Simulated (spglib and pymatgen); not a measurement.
**Al₃(BRu₂)₂ in P4/mmm**

Space group P4/mmm (No. 123); a = b = 8.482 Å, c = 2.931 Å, α = β = γ = 90.00°

```json
[
 {"atom": "Al", "site": "1b", "symmetry": "4/mmm", "x": "0.0000", "y": "0.0000", "z": "0.5000"},
 {"atom": "Al", "site": "1d", "symmetry": "4/mmm", "x": "0.5000", "y": "0.5000", "z": "0.5000"},
 {"atom": "Al", "site": "4m", "symmetry": "m2m.", "x": "0.0000", "y": "0.3462", "z": "0.5000"},
 {"atom": "B", "site": "4k", "symmetry": "m.2m", "x": "0.3057", "y": "0.3057", "z": "0.5000"},
 {"atom": "Ru", "site": "4j", "symmetry": "m.2m", "x": "0.1762", "y": "0.1762", "z": "0.0000"},
 {"atom": "Ru", "site": "4n", "symmetry": "m2m.", "x": "0.2449", "y": "0.5000", "z": "0.0000"}
]
```

The cell is strained by +2 % along [010]; perpendicular directions and fractional coordinates are kept.

Question: What space group results, and how do the sites split?

Answer: Orthorhombic, point group mmm (order 8, from 16), Pearson symbol oP18. (No energy is implied.) Sites in one of the equivalent settings:

Space group Pmmm (No. 47); a = 2.9311 Å, b = 8.4822 Å, c = 8.6518 Å, α = β = γ = 90.00°

```json
[
 {"atom": "Al", "site": "1b", "symmetry": "mmm", "x": "0.5000", "y": "0.0000", "z": "0.0000"},
 {"atom": "Al", "site": "1h", "symmetry": "mmm", "x": "0.5000", "y": "0.5000", "z": "0.5000"},
 {"atom": "Al", "site": "2o", "symmetry": "m2m", "x": "0.5000", "y": "0.3462", "z": "0.0000"},
 {"atom": "Al", "site": "2s", "symmetry": "mm2", "x": "0.5000", "y": "0.0000", "z": "0.3462"},
 {"atom": "B", "site": "4v", "symmetry": "m..", "x": "0.5000", "y": "0.3057", "z": "0.3057"},
 {"atom": "Ru", "site": "4u", "symmetry": "m..", "x": "0.0000", "y": "0.1762", "z": "0.1762"},
 {"atom": "Ru", "site": "2n", "symmetry": "m2m", "x": "0.0000", "y": "0.2449", "z": "0.5000"},
 {"atom": "Ru", "site": "2r", "symmetry": "mm2", "x": "0.0000", "y": "0.5000", "z": "0.2449"}
]
```

The structure is the DFT-relaxed one (GGA, GGA+U or r2SCAN) of Materials Project entry mp-541849. Worked out with spglib and pymatgen to 0.01 Å.
